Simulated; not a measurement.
Relaxation of [Al(Me)3]+ (intended: bonds 3 Al–C, 9 C–H; torsions set: C2-Al1-C6-H7 = 90 deg, C2-Al1-C10-H11 = 180 deg). Method: PBE0/def2-TZVP, unrestricted.

Input for the program:
```yaml
crystal:
  periodic: [false, false, false]
  atoms:
    - { symbol: Al, position_ang: [-0.0059, 0.0023, 0.0029] }
    - { symbol: C, position_ang: [-1.3988, -1.4197, -0.1556] }
    - { symbol: H, position_ang: [-1.1332, -2.1801, -0.8974] }
    - { symbol: H, position_ang: [-2.3718, -1.0208, -0.4626] }
    - { symbol: H, position_ang: [-1.5563, -1.9574, 0.7857] }
    - { symbol: C, position_ang: [-0.1658, 1.6915, -1.0497] }
    - { symbol: H, position_ang: [-0.7187, 2.466, -0.5078] }
    - { symbol: H, position_ang: [-0.7001, 1.5489, -1.9953] }
    - { symbol: H, position_ang: [0.81, 2.1224, -1.2986] }
    - { symbol: C, position_ang: [1.5629, -0.2683, 1.2077] }
    - { symbol: H, position_ang: [2.2468, 0.5874, 1.1992] }
    - { symbol: H, position_ang: [2.1618, -1.1393, 0.9214] }
    - { symbol: H, position_ang: [1.2691, -0.4326, 2.2501] }
basis:
  gaussian: { orbitals: def2-TZVP }
hamiltonian:
  xc: pbe0
total_charge: 1
magnetization:
  spin_polarized: true
  initial_magnetization: 1
relax:
  f_tol: 0.004
  max_steps: 150
  escape_saddle: false
```

Output:

```
[...]
the calculation of the forces begins
reference -9840.75648008 eV, -361.6411303387 hartree; 20, 19 occupied and 164, 165 virtual orbitals, 1215 factors
relax step  28: F+E_penalty+E_count = -9840.75644607 eV  Δ(F+E_penalty+E_count) = -3.371e-5 eV  max|allowed force component| = 3.717e-2 eV/Å  Δτ_max = 0.0491 Å  (35 SCF iters, accepted)
these checks for a lower state are left out or cut short: starts, cluster_reference, orbital_swaps, neighbouring_geometries, increment
integrals: 0.10 GiB planned
1215 factors; their error is unknown
mean field: 1.08 GiB planned
mean field evaluation 256: about -9840.7564 eV, gradient 1.5e-1 eV
mean field -9840.75649483 eV, -361.6411308805 hartree, gradient 2.6e-5 eV, S^2 0.755072; 0 other end points of the search recorded, 0 dependent functions left out
the calculation of the forces begins
reference -9840.75652884 eV, -361.6411321304 hartree; 20, 19 occupied and 164, 165 virtual orbitals, 1215 factors
relax step  29: F+E_penalty+E_count = -9840.75649483 eV  Δ(F+E_penalty+E_count) = -4.875e-5 eV  max|allowed force component| = 1.877e-2 eV/Å  Δτ_max = 0.0044 Å  (27 SCF iters, accepted)
these checks for a lower state are left out or cut short: starts, cluster_reference, orbital_swaps, neighbouring_geometries, increment
integrals: 0.10 GiB planned
1215 factors; their error is unknown
mean field: 1.08 GiB planned
mean field -9840.75653054 eV, -361.6411321931 hartree, gradient 1.2e-5 eV, S^2 0.755067; 0 other end points of the search recorded, 0 dependent functions left out
the calculation of the forces begins
reference -9840.75656456 eV, -361.6411334432 hartree; 20, 19 occupied and 164, 165 virtual orbitals, 1215 factors
relax step  30: F+E_penalty+E_count = -9840.75653054 eV  Δ(F+E_penalty+E_count) = -3.572e-5 eV  max|allowed force component| = 3.104e-3 eV/Å  Δτ_max = 0.0077 Å  (27 SCF iters, accepted)
these checks for a lower state are left out or cut short: starts, cluster_reference, orbital_swaps, neighbouring_geometries, increment
integrals: 0.10 GiB planned
1215 factors; their error is unknown
mean field: 1.07 GiB planned
mean field -9840.75658708 eV, -361.6411342709 hartree, gradient 1.0e-5 eV, S^2 0.755059; 0 other end points of the search recorded, 0 dependent functions left out
the calculation of the forces begins
reference -9840.75662109 eV, -361.6411355208 hartree; 20, 19 occupied and 164, 165 virtual orbitals, 1215 factors
relax step  31: F+E_penalty+E_count = -9840.75658708 eV  Δ(F+E_penalty+E_count) = -5.654e-5 eV  max|allowed force component| = 4.264e-3 eV/Å  Δτ_max = 0.0289 Å  (33 SCF iters, accepted)
these checks for a lower state are left out or cut short: starts, cluster_reference, orbital_swaps, neighbouring_geometries, increment
integrals: 0.10 GiB planned
1215 factors; their error is unknown
mean field: 1.08 GiB planned
mean field -9840.75076930 eV, -361.6409204712 hartree, gradient 1.9e-5 eV, S^2 0.755073; 0 other end points of the search recorded, 0 dependent functions left out
the calculation of the forces begins
reference -9840.75080325 eV, -361.6409217188 hartree; 20, 19 occupied and 164, 165 virtual orbitals, 1215 factors
relax step  32: F+E_penalty+E_count = -9840.75076930 eV  Δ(F+E_penalty+E_count) = +5.818e-3 eV  max|allowed force component| = 3.697e-1 eV/Å  Δτ_max = 0.1570 Å  (34 SCF iters, rejected (line search))
these checks for a lower state are left out or cut short: starts, cluster_reference, orbital_swaps, neighbouring_geometries, increment
integrals: 0.10 GiB planned
1215 factors; their error is unknown
mean field: 1.07 GiB planned
mean field -9840.75660731 eV, -361.6411350144 hartree, gradient 1.5e-5 eV, S^2 0.755054; 0 other end points of the search recorded, 0 dependent functions left out
the calculation of the forces begins
reference -9840.75664133 eV, -361.6411362643 hartree; 20, 19 occupied and 164, 165 virtual orbitals, 1215 factors
relax step  33: F+E_penalty+E_count = -9840.75660731 eV  Δ(F+E_penalty+E_count) = -2.023e-5 eV  max|allowed force component| = 2.226e-3 eV/Å  Δτ_max = 0.0096 Å  (33 SCF iters, accepted)
these checks for a lower state are left out or cut short: starts, cluster_reference, orbital_swaps, neighbouring_geometries, increment
integrals: 0.10 GiB planned
1215 factors; their error is unknown
mean field: 1.08 GiB planned
mean field evaluation 288: about -9840.7345 eV, gradient 2.0e0 eV
mean field -9840.75656210 eV, -361.6411333530 hartree, gradient 2.2e-5 eV, S^2 0.755037; 0 other end points of the search recorded, 0 dependent functions left out
the calculation of the forces begins
reference -9840.75659610 eV, -361.6411346025 hartree; 20, 19 occupied and 164, 165 virtual orbitals, 1215 factors
relax step  34: F+E_penalty+E_count = -9840.75656210 eV  Δ(F+E_penalty+E_count) = +4.521e-5 eV  max|allowed force component| = 5.382e-2 eV/Å  Δτ_max = 0.0740 Å  (35 SCF iters, rejected (line search))
these checks for a lower state are left out or cut short: starts, cluster_reference, orbital_swaps, neighbouring_geometries, increment
integrals: 0.10 GiB planned
1215 factors; their error is unknown
mean field: 1.08 GiB planned
mean field -9840.75666931 eV, -361.6411372926 hartree, gradient 1.7e-5 eV, S^2 0.755044; 0 other end points of the search recorded, 0 dependent functions left out
the calculation of the forces begins
reference -9840.75670331 eV, -361.6411385423 hartree; 20, 19 occupied and 164, 165 virtual orbitals, 1215 factors
relax step  35: F+E_penalty+E_count = -9840.75666931 eV  Δ(F+E_penalty+E_count) = -6.199e-5 eV  max|allowed force component| = 4.878e-3 eV/Å  Δτ_max = 0.0361 Å  (35 SCF iters, accepted)
these checks for a lower state are left out or cut short: starts, cluster_reference, orbital_swaps, neighbouring_geometries, increment
integrals: 0.10 GiB planned
1215 factors; their error is unknown
mean field: 1.07 GiB planned
mean field -9840.75663964 eV, -361.6411362024 hartree, gradient 2.5e-5 eV, S^2 0.755037; 0 other end points of the search recorded, 0 dependent functions left out
the calculation of the forces begins
reference -9840.75667363 eV, -361.6411374514 hartree; 20, 19 occupied and 164, 165 virtual orbitals, 1215 factors
relax step  36: F+E_penalty+E_count = -9840.75663964 eV  Δ(F+E_penalty+E_count) = +2.966e-5 eV  max|allowed force component| = 4.437e-2 eV/Å  Δτ_max = 0.0494 Å  (35 SCF iters, rejected (line search))
these checks for a lower state are left out or cut short: starts, cluster_reference, orbital_swaps, neighbouring_geometries, increment
integrals: 0.10 GiB planned
1215 factors; their error is unknown
mean field: 1.08 GiB planned
mean field -9840.75670357 eV, -361.6411385517 hartree, gradient 1.9e-5 eV, S^2 0.755039; 0 other end points of the search recorded, 0 dependent functions left out
the calculation of the forces begins
reference -9840.75673756 eV, -361.6411398010 hartree; 20, 19 occupied and 164, 165 virtual orbitals, 1215 factors
relax step  37: F+E_penalty+E_count = -9840.75670357 eV  Δ(F+E_penalty+E_count) = -3.426e-5 eV  max|allowed force component| = 3.867e-3 eV/Å  Δτ_max = 0.0242 Å  (33 SCF iters, accepted)
integrals: 0.10 GiB planned
1215 factors; their error is unknown
mean field: 1.08 GiB planned
mean field evaluation 320: about -9840.5834 eV, gradient 5.8e0 eV
mean field -9840.75670357 eV, -361.6411385517 hartree, gradient 2.5e-5 eV, S^2 0.755039; 1 other end points of the search recorded, 0 dependent functions left out
the calculation of the forces begins
reference -9840.75673756 eV, -361.6411398010 hartree; 20, 19 occupied and 164, 165 virtual orbitals, 1215 factors
Total energy: -9840.75673756 eV, -361.6411398010 hartree
Atom 0 at    -0.286299     0.040284    -0.238665 Å, force    -0.000356     0.000413     0.000735 eV/Å
Atom 1 at    -1.280162    -1.603639    -0.146307 Å, force    -0.000168    -0.001517    -0.000293 eV/Å
Atom 2 at    -0.729696    -2.419133    -0.623989 Å, force    -0.000988     0.000930     0.000619 eV/Å
Atom 3 at    -2.227623    -1.466057    -0.678263 Å, force     0.001386    -0.000282     0.000613 eV/Å
Atom 4 at    -1.495620    -1.893279     0.884929 Å, force     0.000213     0.000474    -0.001613 eV/Å
Atom 5 at    -0.066269     1.814044    -0.954827 Å, force    -0.000339     0.000251     0.000117 eV/Å
Atom 6 at     0.013455     2.562627    -0.162924 Å, force     0.000164    -0.000096    -0.000293 eV/Å
Atom 7 at    -0.943121     2.042812    -1.570334 Å, force     0.000333    -0.000115     0.000369 eV/Å
Atom 8 at     0.827309     1.877121    -1.581527 Å, force    -0.000214    -0.000002    -0.000151 eV/Å
Atom 9 at     1.461755    -0.223347     1.183952 Å, force    -0.000473    -0.000545     0.002143 eV/Å
Atom 10 at     2.154405     0.524566     0.809602 Å, force    -0.001392    -0.002655     0.000599 eV/Å
Atom 11 at     1.674738    -1.272524     0.993448 Å, force    -0.000596     0.003867     0.000946 eV/Å
Atom 12 at     0.897127     0.016825     2.084906 Å, force     0.002433    -0.000723    -0.003790 eV/Å
Dipole moment:     0.231597    -0.032262     0.187872 e Å
```

Vibrations at the relaxed geometry, end of the output:

```
Atom 5 at    -0.066269     1.814044    -0.954827 Å, force    -0.000358     0.000273     0.000148 eV/Å
Atom 6 at     0.013455     2.562627    -0.162924 Å, force     0.000204    -0.000194    -0.000266 eV/Å
Atom 7 at    -0.943121     2.042812    -1.570334 Å, force     0.000331    -0.000107     0.000366 eV/Å
Atom 8 at     0.827309     1.877121    -1.581527 Å, force    -0.000201     0.000020    -0.000197 eV/Å
Atom 9 at     1.461755    -0.223347     1.183952 Å, force    -0.000515    -0.000540     0.002129 eV/Å
Atom 10 at     2.154405     0.524566     0.809602 Å, force    -0.001373    -0.002636     0.000632 eV/Å
Atom 11 at     1.674738    -1.272524     0.993448 Å, force    -0.000598     0.003880     0.000951 eV/Å
Atom 12 at     0.897127     0.016825     2.084906 Å, force     0.002466    -0.000716    -0.003789 eV/Å
Dipole moment:     0.231596    -0.032263     0.187872 e Å
Vibrations: 39.59 63.06 74.86 94.63 148.63 156.03 290.09 371.88 414.53 547.12 603.26 605.27 718.05 732.61 737.86 1002.10 1181.94 1214.94 1381.06 1391.93 1404.97 1410.82 1416.05 1428.89 3038.59 3040.62 3062.86 3128.37 3130.31 3142.82 3144.70 3224.94 3252.82 cm⁻¹, zero-point energy 2.826603 eV
```

Outcome: the intended bonds are there; minimum. <S²> = 0.76. Bonds are judged by distance (1.2 times the sum of covalent radii, 1.32 for bridging hydrogen, 1.5 where pieces are held stiffly; atoms across a flat four-ring of two O, N, S or halogen bridges, and doubly bridged s-block atoms, are not joined).
